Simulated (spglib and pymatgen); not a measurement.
Consider the following.

```xyz
14
Lattice="4.4206 -6.2640 0.0000 4.4206 6.2640 0.0000 -0.0093 0.0000 8.8464" Properties=species:S:1:pos:R:3 pbc="T T T"
In     4.4206    -0.1216     0.0000
In     4.4159    -6.1482     4.4232
In     4.4159    -0.0019     4.4232
In     2.3069    -3.1347     2.1414
In     6.5250    -3.1347     6.7049
Cu     4.4206    -6.2617     0.0000
Te     6.7926    -1.5797     0.1688
Te     2.0392    -1.5797     8.6776
Te     2.1893    -1.7196     4.6355
Te     6.6425    -1.7196     4.2109
Te     4.2074    -4.6795     6.7887
Te     4.6244    -4.6795     2.0577
Te     4.2262     1.7200     2.1928
Te     4.6056     1.7200     6.6535
```

Problem. Find the space group, the conventional cell and the occupied Wyckoff positions.

Solution. Monoclinic, point group 2, Pearson symbol mS28; the primitive cell holds 14 atoms. Sites, in one of the equivalent choices of origin:

Space group C2 (No. 5); a = 8.841 Å, b = 12.528 Å, c = 8.846 Å, α = γ = 90.00°, β = 90.06°

```csv
atom,site,symmetry,x,y,z
In,2a,2,0.0000,0.4903,0.0000
In,2b,2,0.5000,0.5092,0.5000
In,2b,2,0.5000,0.9998,0.5000
In,4c,1,0.2388,0.2498,0.7579
Cu,2a,2,0.0000,0.0002,0.0000
Te,4c,1,0.2683,0.3739,0.0191
Te,4c,1,0.2518,0.3627,0.4760
Te,4c,1,0.0233,0.1265,0.2326
Te,4c,1,0.4783,0.1373,0.2479
```

Structure: Materials Project mp-1224528, relaxed with DFT. By spglib and pymatgen, symprec 0.01 Å.
